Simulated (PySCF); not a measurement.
C5H7N, SMILES CC/C=C\C#N. Atoms are numbered in the order given.

```xyz
13

C     -2.2798     0.6274     0.5402
C     -1.2667    -0.4227     0.0622
C     -0.3614     0.1044    -1.0062
C      0.9788     0.2110    -0.9349
C      1.7384    -0.1944     0.2082
N      2.3636    -0.5191     1.1321
H     -1.7683     1.4916     0.9916
H     -2.8978     0.9993    -0.2933
H     -2.9565     0.1994     1.2954
H     -0.6719    -0.7939     0.9112
H     -1.8150    -1.2912    -0.3469
H     -0.8426     0.4534    -1.9276
H      1.5511     0.6216    -1.7717
```
Charge 0, spin multiplicity 1.

The structure is a stationary point at B3LYP-D3(BJ)/def2-SVP. Other conformers were not sampled.

Computed with TDA-PBE/def2-SVPD in PySCF.

Vertical excitations. Gas-phase values at a fixed geometry.

Question: Estimate the UV-visible absorptions. (Estimate from the structure and the level; the computed values follow.)

Answer: 
| state | energy (eV) | λ (nm) | f | main pairs |
|---|---|---|---|---|
| S1 | 5.81 | 213 | 0.003 | HOMO−1→LUMO 98 % |
| S2 | 6.12 | 203 | 0.361 | HOMO→LUMO 65 %, HOMO−3→LUMO 13 % |
| S3 | 6.29 | 197 | 0.033 | HOMO−2→LUMO 82 % |
| S4 | 6.36 | 195 | 0.004 | HOMO→LUMO+1 90 % |
| S5 | 6.42 | 193 | 0.038 | HOMO−3→LUMO 69 %, HOMO−2→LUMO 13 % |
| S6 | 6.67 | 186 | 0.006 | HOMO−4→LUMO 95 % |
| S7 | 7.01 | 177 | 0.009 | HOMO→LUMO+2 93 % |
| S8 | 7.18 | 173 | 0.080 | HOMO−5→LUMO 75 % |
| S9 | 7.54 | 165 | 0.005 | HOMO→LUMO+3 97 % |
| S10 | 7.64 | 162 | 0.008 | HOMO→LUMO+4 99 % |
| T1 | 3.67 | 338 | 0 | HOMO→LUMO 98 % |
| T2 | 5.50 | 225 | 0 | HOMO−1→LUMO 93 % |
| T3 | 5.74 | 216 | 0 | HOMO−2→LUMO 98 % |
| T4 | 6.08 | 204 | 0 | HOMO−5→LUMO 57 %, HOMO−3→LUMO 22 % |
Triplets are in the Tamm–Dancoff approximation.
